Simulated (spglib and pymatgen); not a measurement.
Simulated powder pattern, Fe Kα, λ = 1.93735 Å (kinematic, ideal powder, no thermal factors, no anomalous dispersion; the 14 strongest lines at most, above 1 %, up to 2θ = 90°):

```json
[
 {"2θ (°)": "11.14", "I/Imax (%)": "23"},
 {"2θ (°)": "18.58", "I/Imax (%)": "12"},
 {"2θ (°)": "23.32", "I/Imax (%)": "14"},
 {"2θ (°)": "33.66", "I/Imax (%)": "100"},
 {"2θ (°)": "36.30", "I/Imax (%)": "30"},
 {"2θ (°)": "36.80", "I/Imax (%)": "11"},
 {"2θ (°)": "37.67", "I/Imax (%)": "10"},
 {"2θ (°)": "39.94", "I/Imax (%)": "19"},
 {"2θ (°)": "43.64", "I/Imax (%)": "23"},
 {"2θ (°)": "49.92", "I/Imax (%)": "20"},
 {"2θ (°)": "50.74", "I/Imax (%)": "22"},
 {"2θ (°)": "52.71", "I/Imax (%)": "15"},
 {"2θ (°)": "65.69", "I/Imax (%)": "10"},
 {"2θ (°)": "70.76", "I/Imax (%)": "11"}
]
```

Problem. Pick the candidate that matches the pattern.
(A) La2TeI2, R-3m, hexagonal axes (No. 166), a = b = 4.5669 Å, c = 33.3111 Å, α = β = 90.00°, γ = 120.00°
(B) La4B4I5, Cm (No. 8), a = 19.4972 Å, b = 4.3639 Å, c = 10.4263 Å, α = γ = 90.00°, β = 106.87°
(C) La(CoB)2, I4/mmm (No. 139), a = b = 3.5845 Å, c = 10.2479 Å, α = β = γ = 90.00°
(D) LaB2Ir3, P6/mmm (No. 191), a = b = 5.6298 Å, c = 3.0395 Å, α = β = 90.00°, γ = 120.00°

Solution. B, La4B4I5, Cm (No. 8), a = 19.4972 Å, b = 4.3639 Å, c = 10.4263 Å, α = γ = 90.00°, β = 106.87°

Other candidates: La2TeI2, DFT-relaxed, Materials Project mp-543029; La(CoB)2, DFT-relaxed, Materials Project mp-2967; LaB2Ir3, DFT-relaxed, Materials Project mp-10112.

The structure is the DFT-relaxed one (GGA, GGA+U or r2SCAN) of Materials Project entry mp-1223076. Worked out with spglib and pymatgen to 0.01 Å.
